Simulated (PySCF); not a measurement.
Gas-phase reaction: 2 CS2 + CO2 → 2 S2O + 3 C

Method: PySCF energies plus ideal-gas RRHO corrections (1 bar). 'Table' is the NASA 1993 thermochemical table (part measured, part estimated). After a fit of one offset per element over all species, the range-separated, M06-2X, PBE0/def2-QZVP and CCSD(T)/def2-TZVPP enthalpies, where run, lie to one side of the table for S2O (+20 kJ/mol): a fault of the table's entry, another state or a shared error of the levels is possible; this was not checked at source. † marks an energy on the PBE0/def2-TZVP geometry and frequencies; other levels use their own. CCSD(T) freezes the core. 6-31G* has spherical d functions here. Open shells (unrestricted): C (multiplicity 3, electronic degeneracy 9); the rest are closed-shell singlets. Spin-orbit splitting is ignored; it lowers the true energy and changes the entropy of C. B3LYP is the form with VWN-RPA correlation. CCSD(T) isn't extrapolated to the basis-set limit; its ΔH°(298 K) is 2372.7 kJ in def2-SVP and 2195.4 kJ in def2-TZVPP. The harmonic model lacks anharmonicity and excited electronic states, which grow with temperature; levels with a mode under 35 cm⁻¹ are left out. The table's entry may be an old estimate for S2O (not checked at source). Warning, large T1 diagnostic: CS2, S2O (CCSD(T)/def2-SVP†).

```
level              ΔH°(298 K), kJ  minus table  ΔG°(1000 K), kJ
-----------------  --------------  -----------  ---------------
table                      2196.7            -           1870.6
B3LYP/6-31G*               2363.8        167.1           2035.3
CCSD(T)/def2-SVP†          2372.7        176.0           2045.2
HF/6-31G*                  1936.2       -260.5           1607.9
M06-2X/def2-TZVP†          2275.6         78.9           1948.1
PBE/def2-SVP               2504.2        307.5           2175.9
PBE/def2-TZVP†             2341.6        144.9           2014.1
PBE0/def2-QZVP†            2271.4         74.7           1943.9
PBE0/def2-SVP†             2474.4        277.7           2146.9
PBE0/def2-TZVP             2289.2         92.5           1961.7
r2SCAN/def2-TZVP†          2269.9         73.2           1942.4
LDA/def2-TZVP†             2538.6        341.9           2211.1
```
